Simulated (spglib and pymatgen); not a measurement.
Space group Fm-3m (No. 225); a = b = c = 8.604 Å, α = β = γ = 90.00°

| atom | site | symmetry | x | y | z |
|---|---|---|---|---|---|
| Rb | 8c | -43m | 0.2500 | 0.2500 | 0.2500 |
| Co | 4a | m-3m | 0.0000 | 0.0000 | 0.0000 |
| Ag | 4b | m-3m | 0.5000 | 0.5000 | 0.5000 |
| F | 24e | 4m.m | 0.0000 | 0.0000 | 0.2204 |

**Question.** Generate every atomic position in the conventional cell.

**Answer.** 40 atoms, in fractional coordinates:

```json
[
 {"atom": "Rb", "x": "0.2500", "y": "0.2500", "z": "0.2500"},
 {"atom": "Rb", "x": "0.2500", "y": "0.2500", "z": "0.7500"},
 {"atom": "Rb", "x": "0.2500", "y": "0.7500", "z": "0.2500"},
 {"atom": "Rb", "x": "0.2500", "y": "0.7500", "z": "0.7500"},
 {"atom": "Rb", "x": "0.7500", "y": "0.2500", "z": "0.2500"},
 {"atom": "Rb", "x": "0.7500", "y": "0.2500", "z": "0.7500"},
 {"atom": "Rb", "x": "0.7500", "y": "0.7500", "z": "0.2500"},
 {"atom": "Rb", "x": "0.7500", "y": "0.7500", "z": "0.7500"},
 {"atom": "Co", "x": "0.0000", "y": "0.0000", "z": "0.0000"},
 {"atom": "Co", "x": "0.0000", "y": "0.5000", "z": "0.5000"},
 {"atom": "Co", "x": "0.5000", "y": "0.0000", "z": "0.5000"},
 {"atom": "Co", "x": "0.5000", "y": "0.5000", "z": "0.0000"},
 {"atom": "Ag", "x": "0.0000", "y": "0.0000", "z": "0.5000"},
 {"atom": "Ag", "x": "0.0000", "y": "0.5000", "z": "0.0000"},
 {"atom": "Ag", "x": "0.5000", "y": "0.0000", "z": "0.0000"},
 {"atom": "Ag", "x": "0.5000", "y": "0.5000", "z": "0.5000"},
 {"atom": "F", "x": "0.0000", "y": "0.0000", "z": "0.2204"},
 {"atom": "F", "x": "0.0000", "y": "0.0000", "z": "0.7796"},
 {"atom": "F", "x": "0.0000", "y": "0.2204", "z": "0.0000"},
 {"atom": "F", "x": "0.0000", "y": "0.2796", "z": "0.5000"},
 {"atom": "F", "x": "0.0000", "y": "0.5000", "z": "0.2796"},
 {"atom": "F", "x": "0.0000", "y": "0.5000", "z": "0.7204"},
 {"atom": "F", "x": "0.0000", "y": "0.7204", "z": "0.5000"},
 {"atom": "F", "x": "0.0000", "y": "0.7796", "z": "0.0000"},
 {"atom": "F", "x": "0.2204", "y": "0.0000", "z": "0.0000"},
 {"atom": "F", "x": "0.2204", "y": "0.5000", "z": "0.5000"},
 {"atom": "F", "x": "0.2796", "y": "0.0000", "z": "0.5000"},
 {"atom": "F", "x": "0.2796", "y": "0.5000", "z": "0.0000"},
 {"atom": "F", "x": "0.5000", "y": "0.0000", "z": "0.2796"},
 {"atom": "F", "x": "0.5000", "y": "0.0000", "z": "0.7204"},
 {"atom": "F", "x": "0.5000", "y": "0.2204", "z": "0.5000"},
 {"atom": "F", "x": "0.5000", "y": "0.2796", "z": "0.0000"},
 {"atom": "F", "x": "0.5000", "y": "0.5000", "z": "0.2204"},
 {"atom": "F", "x": "0.5000", "y": "0.5000", "z": "0.7796"},
 {"atom": "F", "x": "0.5000", "y": "0.7204", "z": "0.0000"},
 {"atom": "F", "x": "0.5000", "y": "0.7796", "z": "0.5000"},
 {"atom": "F", "x": "0.7204", "y": "0.0000", "z": "0.5000"},
 {"atom": "F", "x": "0.7204", "y": "0.5000", "z": "0.0000"},
 {"atom": "F", "x": "0.7796", "y": "0.0000", "z": "0.0000"},
 {"atom": "F", "x": "0.7796", "y": "0.5000", "z": "0.5000"}
]
```

The structure is the DFT-relaxed one (GGA, GGA+U or r2SCAN) of Materials Project entry mp-1110611. (spglib and pymatgen; tolerance 0.01 Å.)
